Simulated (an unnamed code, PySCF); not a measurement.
Br₃Si, SMILES Br[Si](Br)Br, multiplicity 2. Atoms are numbered in the order given.

```xyz
4

Br     1.8196     1.0505    -0.0756
Si     0.0000     0.0000     0.6520
Br     0.0000    -2.1010    -0.0756
Br    -1.8196     1.0505    -0.0756
```
Charge 0, spin multiplicity 2.

Geometry optimised at PBE0-D3(BJ)/def2-SVP. The isomer is the one that the SMILES or the coordinates give; other isomers of the formula were not compared.

Two levels are set side by side: PBE-D3(BJ)/def2-SVP (unnamed code) and PBE0-D3(BJ)/def2-SVP (unnamed code). Each level has its own optimised geometry; the coordinates shown are those of the second. Frequencies come from the Hessian of PySCF at each geometry. Differences are taken from unrounded values.

```tsv
quantity	PBE0-D3(BJ)
mean bond length (Å)	2.224
bond Br1–Si2 (Å)	2.224
bond Si2–Br3 (Å)	2.223
bond Si2–Br4 (Å)	2.224
highest harmonic wavenumber (cm⁻¹)	477
mean harmonic wavenumber (cm⁻¹)	276
zero-point energy (kcal/mol)	2.37
```

Task: What does PBE-D3(BJ) give, and how far is it from PBE0-D3(BJ)? (The exact figures need the calculation; the answer reports its results.)

Result: 
| quantity | PBE-D3(BJ) | PBE-D3(BJ) minus PBE0-D3(BJ) |
|---|---|---|
| mean bond length (Å) | 2.247 | 0.024 |
| bond Br1–Si2 (Å) | 2.247 | 0.024 |
| bond Si2–Br3 (Å) | 2.247 | 0.024 |
| bond Si2–Br4 (Å) | 2.247 | 0.024 |
| highest harmonic wavenumber (cm⁻¹) | 452 | -25 |
| mean harmonic wavenumber (cm⁻¹) | 261 | -15 |
| zero-point energy (kcal/mol) | 2.24 | -0.13 |

Exact exchange shortens and stiffens bonds; PBE has none. Differences between two approximate levels are no errors against the true value.
